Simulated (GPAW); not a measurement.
## A short convergence ladder for Ca (Fm-3m, 1 atom in the cell)

```xyz
1
Lattice="0.0000 2.7984 2.7984 2.7984 0.0000 2.7984 2.7984 2.7984 0.0000" Properties=species:S:1:pos:R:3 pbc="T T T"
Ca     0.0000     0.0000     0.0000
```

Base method: PBEsol, GPAW PAW datasets PBEsol (made by gpaw-setup) (plane waves; GPAW).

Base settings: mode = pw; ecut = 550 eV; xc = PBEsol; kpts = 4 4 4; mesh shift (steps) = 0 0 0; occupations.name = methfessel-paxton; occupations.width = 0.1 eV; occupations.order = 0; nbands = -5; convergence.density = 1e-05 e/electron.

**The relaxed cell against the cutoff**

In this ladder: optimizer = LBFGS; fmax = 0.02 eV/Å.

The mesh stays at the base's, so the ladder's end is converged at best in this setting alone.

```tsv
ecut	relaxed volume (Å³/atom)	relaxation steps
275 eV	35.294	3
330 eV	37.581	3
385 eV	39.623	2
470 eV	40.859	2
550 eV	41.060	2
660 eV	41.092	2
825 eV	41.128	2
1100 eV	41.121	2
```

Coarsest ecut that holds the relaxed volume within 0.206 Å³/atom of the last step, with all finer ones: 550 eV; the step before is off by 0.26 Å³/atom.

At the lowest cutoff the cell relaxes to a volume 14 % smaller than at the highest.

On the base run: the starting cell has typed, rounded lattice constants, without a prior relaxation at this level. Its lattice was rescaled by up to half a per cent. Without a gap this mesh is coarse (it stands for a supercell whose shortest vector is 16 Å).
